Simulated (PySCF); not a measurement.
Gas-phase reaction: 4 Cl + C₄H₈ (cis-2-butene) → 4 CH₂Cl

Computed with PySCF and rigid-rotor harmonic-oscillator thermochemistry at 1 bar. † marks an energy on the PBE0/def2-TZVP geometry and frequencies; other levels use their own. CCSD(T) freezes the core. 6-31G* has spherical d functions here. Open shells (unrestricted): Cl (multiplicity 2), CH₂Cl (multiplicity 2); the rest are closed-shell singlets. Spin-orbit splitting is ignored; it lowers the true energy and changes the entropy of Cl. B3LYP is the form with VWN-RPA correlation. CH₂Cl: computed as isolated molecules; such fragments, hydroxides, amides, oligomers or adducts are transient or little studied in the gas. CCSD(T) isn't extrapolated to the basis-set limit. Warning, point group unlike the PBE0 one: CH₂Cl (B3LYP/6-31G*).

```
level              ΔH°(298 K), kJ
-----------------  --------------
B3LYP/6-31G*                    …
CCSD(T)/def2-SVP†              95
HF/def2-TZVP†                  71
M06-2X/def2-TZVP†             -33
PBE0/def2-TZVP                  …
LDA/def2-TZVP†                  …
```

Problem. Some entries are withheld; supply them.

Solution. 
- B3LYP/6-31G*, ΔH°(298 K), kJ: 2
- PBE0/def2-TZVP, ΔH°(298 K), kJ: -80
- LDA/def2-TZVP†, ΔH°(298 K), kJ: -162
